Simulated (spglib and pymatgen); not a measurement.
## In$_{2}$Co$_{3}$S$_{2}$ structure problem

```yaml
crystal:
  lattice:
    - [2.63813, 1.52313, 4.56967]
    - [-2.63813, 1.52313, 4.56967]
    - [0.00000, -3.04625, 4.56967]
  atoms:
    - { symbol: In, position: [0.50000, 0.50000, 0.50000] }
    - { symbol: In, position: [0.00000, 0.00000, 0.00000] }
    - { symbol: Co, position: [0.00000, 0.00000, 0.50000] }
    - { symbol: Co, position: [0.50000, 0.00000, 0.00000] }
    - { symbol: Co, position: [0.00000, 0.50000, 0.00000] }
    - { symbol: S, position: [0.72229, 0.72229, 0.72229] }
    - { symbol: S, position: [0.27771, 0.27771, 0.27771] }
```

Problem. Compute the reciprocal basis b1, b2, b3 (a_i·b_j = 2π δ_ij).

Solution. rows in 1/Å:
```
 1.1908   0.6875   0.4583
-1.1908   0.6875   0.4583
 0.0000  -1.3751   0.4583
```

Zone volume 2.251 Å⁻³.

Problem. How many irreducible k-points remain of a Γ-centred 8×8×8 mesh, with time reversal?

Solution. 65 of 512.

Coordinates from mp-19804 of the Materials Project (computed, not measured). Worked out with spglib and pymatgen to 0.01 Å.
